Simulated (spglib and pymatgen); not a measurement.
```cif
data_Er4Ni4Si8
_chemical_formula_sum 'Er4 Si8 Ni4'
_space_group_name_H-M_alt 'Cmcm'
_space_group_IT_number 63
_space_group_name_Hall '-C 2c 2'
_cell_length_a 3.93960
_cell_length_b 16.38479
_cell_length_c 3.90588
_cell_angle_alpha 90.000
_cell_angle_beta 90.000
_cell_angle_gamma 90.000
loop_
_atom_site_label
_atom_site_type_symbol
_atom_site_symmetry_multiplicity
_atom_site_Wyckoff_symbol
_atom_site_fract_x
_atom_site_fract_y
_atom_site_fract_z
_atom_site_occupancy
Er1 Er 4 c 0.00000 0.10598 0.25000 1
Si1 Si 4 c 0.00000 0.24987 0.75000 1
Si2 Si 4 c 0.00000 0.45963 0.25000 1
Ni1 Ni 4 c 0.00000 0.32334 0.25000 1
```

### Question
Do the factor-group analysis of the Γ-point phonons.

### Answer
Point group mmm, 8 atoms in the primitive cell, 24 modes. Γ = 4Ag + 4B1g + 4B3g + 4B1u + 4B2u + 4B3u. Acoustic: B1u + B2u + B3u. IR active: 3B1u + 3B2u + 3B3u. Raman active: 4Ag + 4B1g + 4B3g. Silent: none. (Labels as in phonopy's character tables, standard setting.)

Structure: Materials Project mp-12382, relaxed with DFT. Worked out with spglib and pymatgen to 0.01 Å.
